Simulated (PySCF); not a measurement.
Gas-phase reaction: 3 Sn(CH3)4 = 3 SnH4 + 4 C3H6 (cyclic)

Method: PySCF energies plus ideal-gas RRHO corrections (1 bar). † marks an energy on the PBE0/def2-TZVP geometry and frequencies. All species are closed-shell singlets. Sn: scalar-relativistic def2 core potential, no spin-orbit coupling.

ωB97X-V/def2-TZVP† gives ΔH°(298 K) = 669 kJ.

**Question.** What do BLYP/def2-TZVP†, HF/def2-TZVP†, M06-2X/def2-TZVP† give?

**Answer.** BLYP/def2-TZVP†: 626 kJ; HF/def2-TZVP†: 572 kJ; M06-2X/def2-TZVP†: 717 kJ. For scale, ΔH°(298 K) is 669 kJ at this level, 686 kJ at ωB97M-V/def2-TZVP†, and runs from -76 to 787 kJ over the 16 levels computed.
